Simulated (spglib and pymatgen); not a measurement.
Ca(ErS₂)₂: orthorhombic, a = 12.8665 Å, b = 3.8613 Å, c = 13.0404 Å, α = 90.00°, β = 90.00°, γ = 90.00°.

Question: Compute d for (201) and (0 3 -2) and their interplanar angle.

Answer: d(201) = 5.769 Å, d(0 3 -2) = 1.263 Å, angle between normals 94.9°; both lie in the zone [-3 4 6].

Question: Give the spacings of the planes (0 -1 1) and (-1 2 -1) and the angle between them.

Answer: d(0 -1 1) = 3.702 Å, d(-1 2 -1) = 1.889 Å, angle between normals 168.3°; both lie in the zone [-1 -1 -1].

Question: Give the spacings of the planes (-1 2 2) and (100) and the angle between them.

Answer: d(-1 2 2) = 1.832 Å, d(100) = 12.866 Å, angle between normals 98.2°; both lie in the zone [0 1 -1].

Coordinates from mp-1194059 of the Materials Project (computed, not measured). (spglib and pymatgen; tolerance 0.01 Å.)
